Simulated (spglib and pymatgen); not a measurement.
**Ba2MnTeSe2: one structure**

Space group Pnma (No. 62); a = 9.3566 Å, b = 4.6711 Å, c = 18.2498 Å, α = β = γ = 90.00°

```tsv
atom	site	symmetry	x	y	z
Ba	4c	.m.	0.2717	0.2500	0.4571
Ba	4c	.m.	0.0853	0.7500	0.2128
Mn	4c	.m.	0.3654	0.2500	0.1361
Te	4c	.m.	0.0037	0.7500	0.4016
Se	4c	.m.	0.1249	0.2500	0.0734
Se	4c	.m.	0.3215	0.2500	0.2716
```

Which lines does a powder of this crystal give with Cu Kα radiation (λ = 1.54184 Å)?

Simulated powder pattern, Cu Kα, λ = 1.54184 Å (kinematic, ideal powder, no thermal factors, no anomalous dispersion; the 30 strongest lines at most, above 1 %, up to 2θ = 90°):

```json
[
 {"2θ (°)": "21.67", "d (Å)": "4.101", "I/Imax (%)": "15", "hkl": "(104)"},
 {"2θ (°)": "21.82", "d (Å)": "4.074", "I/Imax (%)": "17", "hkl": "(111)"},
 {"2θ (°)": "23.41", "d (Å)": "3.800", "I/Imax (%)": "26", "hkl": "(112)"},
 {"2θ (°)": "24.02", "d (Å)": "3.705", "I/Imax (%)": "18", "hkl": "(013)"},
 {"2θ (°)": "26.21", "d (Å)": "3.400", "I/Imax (%)": "61", "hkl": "(105)"},
 {"2θ (°)": "26.97", "d (Å)": "3.305", "I/Imax (%)": "41", "hkl": "(210)"},
 {"2θ (°)": "27.30", "d (Å)": "3.266", "I/Imax (%)": "25", "hkl": "(204)"},
 {"2θ (°)": "27.42", "d (Å)": "3.253", "I/Imax (%)": "100", "hkl": "(211)"},
 {"2θ (°)": "28.72", "d (Å)": "3.108", "I/Imax (%)": "64", "hkl": "(212)"},
 {"2θ (°)": "28.97", "d (Å)": "3.082", "I/Imax (%)": "94", "hkl": "(114)"},
 {"2θ (°)": "29.05", "d (Å)": "3.074", "I/Imax (%)": "29", "hkl": "(301)"},
 {"2θ (°)": "29.36", "d (Å)": "3.042", "I/Imax (%)": "24", "hkl": "(006)"},
 {"2θ (°)": "30.28", "d (Å)": "2.951", "I/Imax (%)": "30", "hkl": "(302)"},
 {"2θ (°)": "30.79", "d (Å)": "2.904", "I/Imax (%)": "22", "hkl": "(213)"},
 {"2θ (°)": "31.10", "d (Å)": "2.876", "I/Imax (%)": "15", "hkl": "(015)"},
 {"2θ (°)": "32.57", "d (Å)": "2.749", "I/Imax (%)": "49", "hkl": "(115)"},
 {"2θ (°)": "34.94", "d (Å)": "2.568", "I/Imax (%)": "30", "hkl": "(311)"},
 {"2θ (°)": "35.75", "d (Å)": "2.511", "I/Imax (%)": "19", "hkl": "(107)"},
 {"2θ (°)": "36.68", "d (Å)": "2.450", "I/Imax (%)": "33", "hkl": "(215)"},
 {"2θ (°)": "37.70", "d (Å)": "2.386", "I/Imax (%)": "18", "hkl": "(313)"},
 {"2θ (°)": "38.55", "d (Å)": "2.336", "I/Imax (%)": "74", "hkl": "(020)"},
 {"2θ (°)": "38.81", "d (Å)": "2.320", "I/Imax (%)": "19", "hkl": "(401)"},
 {"2θ (°)": "40.79", "d (Å)": "2.212", "I/Imax (%)": "16", "hkl": "(117)"},
 {"2θ (°)": "41.47", "d (Å)": "2.178", "I/Imax (%)": "23", "hkl": "(306)"},
 {"2θ (°)": "45.88", "d (Å)": "1.978", "I/Imax (%)": "16", "hkl": "(413)"},
 {"2θ (°)": "45.99", "d (Å)": "1.974", "I/Imax (%)": "27", "hkl": "(316)"},
 {"2θ (°)": "47.21", "d (Å)": "1.925", "I/Imax (%)": "24", "hkl": "(125)"},
 {"2θ (°)": "56.40", "d (Å)": "1.631", "I/Imax (%)": "18", "hkl": "(417)"},
 {"2θ (°)": "57.90", "d (Å)": "1.593", "I/Imax (%)": "17", "hkl": "(326)"},
 {"2θ (°)": "64.87", "d (Å)": "1.437", "I/Imax (%)": "20", "hkl": "(613)"}
]
```

Structure: Materials Project mp-1228544, relaxed with DFT. Analysis: spglib and pymatgen, 0.01 Å.
